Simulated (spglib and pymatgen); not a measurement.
NdHSe: a form to analyse

Space group P6₃/mmc (No. 194); a = 4.012 Å, b = 4.012 Å, c = 7.998 Å, α = 90.00°, β = 90.00°, γ = 120.00°

| atom | site | symmetry | x | y | z |
|---|---|---|---|---|---|
| Nd | 2c | -6m2 | 0.3333 | 0.6667 | 0.2500 |
| H | 2d | -6m2 | 0.6667 | 0.3333 | 0.2500 |
| Se | 2a | -3m. | 0.0000 | 0.0000 | 0.0000 |

### Question
List the strongest reflections for Mo Kα radiation (λ = 0.71073 Å).

### Answer
Simulated powder pattern, Mo Kα, λ = 0.71073 Å (kinematic, ideal powder, no thermal factors, no anomalous dispersion; the 30 strongest lines at most, above 1 %, up to 2θ = 45°):

```json
[
 {"2θ (°)": "10.20", "d (Å)": "3.999", "I/Imax (%)": "7.9", "hkl": "(0002)"},
 {"2θ (°)": "12.80", "d (Å)": "3.187", "I/Imax (%)": "100", "hkl": "(1 0 -1 1)"},
 {"2θ (°)": "15.57", "d (Å)": "2.623", "I/Imax (%)": "95", "hkl": "(1 0 -1 2)"},
 {"2θ (°)": "19.34", "d (Å)": "2.115", "I/Imax (%)": "35", "hkl": "(1 0 -1 3)"},
 {"2θ (°)": "20.41", "d (Å)": "2.006", "I/Imax (%)": "50", "hkl": "(1 1 -2 0)"},
 {"2θ (°)": "20.47", "d (Å)": "2.000", "I/Imax (%)": "16", "hkl": "(0004)"},
 {"2θ (°)": "22.86", "d (Å)": "1.793", "I/Imax (%)": "6.2", "hkl": "(1 1 -2 2)"},
 {"2θ (°)": "24.17", "d (Å)": "1.698", "I/Imax (%)": "19", "hkl": "(2 0 -2 1)"},
 {"2θ (°)": "25.77", "d (Å)": "1.593", "I/Imax (%)": "23", "hkl": "(2 0 -2 2)"},
 {"2θ (°)": "28.26", "d (Å)": "1.456", "I/Imax (%)": "12", "hkl": "(2 0 -2 3)"},
 {"2θ (°)": "28.31", "d (Å)": "1.453", "I/Imax (%)": "12", "hkl": "(1 0 -1 5)"},
 {"2θ (°)": "29.07", "d (Å)": "1.416", "I/Imax (%)": "35", "hkl": "(1 1 -2 4)"},
 {"2θ (°)": "31.83", "d (Å)": "1.296", "I/Imax (%)": "16", "hkl": "(2 1 -3 1)"},
 {"2θ (°)": "33.10", "d (Å)": "1.248", "I/Imax (%)": "22", "hkl": "(2 1 -3 2)"},
 {"2θ (°)": "33.18", "d (Å)": "1.245", "I/Imax (%)": "11", "hkl": "(1 0 -1 6)"},
 {"2θ (°)": "35.11", "d (Å)": "1.178", "I/Imax (%)": "12", "hkl": "(2 1 -3 3)"},
 {"2θ (°)": "35.15", "d (Å)": "1.177", "I/Imax (%)": "5.9", "hkl": "(2 0 -2 5)"},
 {"2θ (°)": "35.74", "d (Å)": "1.158", "I/Imax (%)": "9.1", "hkl": "(3 0 -3 0)"},
 {"2θ (°)": "37.26", "d (Å)": "1.112", "I/Imax (%)": "1.4", "hkl": "(3 0 -3 2)"},
 {"2θ (°)": "37.34", "d (Å)": "1.110", "I/Imax (%)": "1.4", "hkl": "(1 1 -2 6)"},
 {"2θ (°)": "38.22", "d (Å)": "1.085", "I/Imax (%)": "4.5", "hkl": "(1 0 -1 7)"},
 {"2θ (°)": "39.27", "d (Å)": "1.058", "I/Imax (%)": "6.1", "hkl": "(2 0 -2 6)"},
 {"2θ (°)": "40.99", "d (Å)": "1.015", "I/Imax (%)": "7.2", "hkl": "(2 1 -3 5)"},
 {"2θ (°)": "41.50", "d (Å)": "1.003", "I/Imax (%)": "5.5", "hkl": "(2 2 -4 0)"},
 {"2θ (°)": "41.54", "d (Å)": "1.002", "I/Imax (%)": "11", "hkl": "(3 0 -3 4)"},
 {"2θ (°)": "41.64", "d (Å)": "1.000", "I/Imax (%)": "1.8", "hkl": "(0008)"},
 {"2θ (°)": "43.61", "d (Å)": "0.957", "I/Imax (%)": "5.8", "hkl": "(3 1 -4 1)"},
 {"2θ (°)": "43.71", "d (Å)": "0.955", "I/Imax (%)": "2.9", "hkl": "(2 0 -2 7)"},
 {"2θ (°)": "44.58", "d (Å)": "0.937", "I/Imax (%)": "7.8", "hkl": "(3 1 -4 2)"},
 {"2θ (°)": "44.65", "d (Å)": "0.936", "I/Imax (%)": "7.8", "hkl": "(2 1 -3 6)"}
]
```

Structure: Materials Project mp-1207192, relaxed with DFT. (spglib and pymatgen; tolerance 0.01 Å.)
